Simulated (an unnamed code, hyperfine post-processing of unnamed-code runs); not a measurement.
# From spin density to shift: 7Li in Li2MnPO5

A spin-polarised calculation (DFT, r2SCAN, plane-wave PAW, default files (PAW set soft_2), collinear spin, scalar-relativistic; the unnamed code) with all Mn moments parallel (S = 2 each) puts a spin density ρ↑ − ρ↓ of 0.004383 e/Å³, counted along the moments, at one Li nucleus (3 Mn through links of 81 to 90° (4) and 122° (1)). Take g = 2, spin-only moments and Θ = 0 K (a pure Curie law); γ/2π of 7Li is 16.5483 MHz/T.

**Task.** Find the contact field, the hyperfine constant and the contact shift at 330 K and 290 K, supposing that the crystal is a paramagnet with these local moments at both.

1. A spin density ρ_s carries a moment density μB ρ_s, and the contact field is B_c = (2μ₀/3) μB ρ_s. For 1 e/Å³ that is 7.769 T, so B_c = 0.03405 T.

2. With H = A S·I summed over the ions, A = γB_c/(2πS) = 16.5483 × 0.03405 / 2 = 0.282 MHz.

3. In a field B0 the paramagnet reaches only a fraction of saturation, M/M_sat = g μB (S + 1) B0 / [3 k_B (T − Θ)]. At 330 K this is 4.0710e-03 per tesla, or 1.91 % at 4.7 T.

4. The shift is that fraction of B_c over B0, so B0 drops out: δ = 0.03405 × 4.0710e-03 × 10⁶ = 139 ppm at 330 K.

5. At 290 K it scales by (330 − Θ)/(290 − Θ) = 1.138, to 158 ppm.

6. The sign says that the spin at the nucleus is parallel to the Mn moments, as where half-filled orbitals delocalise onto the site. Over this level and the 2 others of the session's ladder with the same moment and an open gap (any hybrids aside), the field runs from 0.0341 to 0.0533 T. Orbital and pseudocontact parts are not included.

Measured cost of this study's runs, whether or not they are used above (unnamed code, Li2MnPO5, 18 atoms, k-mesh 4×4×3), all on 4 threads of Intel Xeon Platinum 8488C (Sapphire Rapids), shared host:

| run | level | cutoff | runs | wall time |
| --- | --- | --- | --- | --- |
| relaxation of atoms and fields at the nuclei | r2SCAN, spin-polarised | 500 eV | 1 | 72 s |
| SCF and fields at the nuclei | r2SCAN, spin-polarised | 500 eV | 2 | 28 to 32 s each |
| SCF and fields at the nuclei | PBEsol+U, spin-polarised | 420 eV | 1 | 12 s |
| SCF and fields at the nuclei | LDA+U, spin-polarised | 420 eV | 1 | 14 s |
| SCF and fields at the nuclei (altered settings) | r2SCAN, spin-polarised | 500 eV | 1 | 84 s |

[Hosts, paths, dates, database ids (printed as entryN), source tags and the programs' standing remarks are cut or masked in the printed files.]
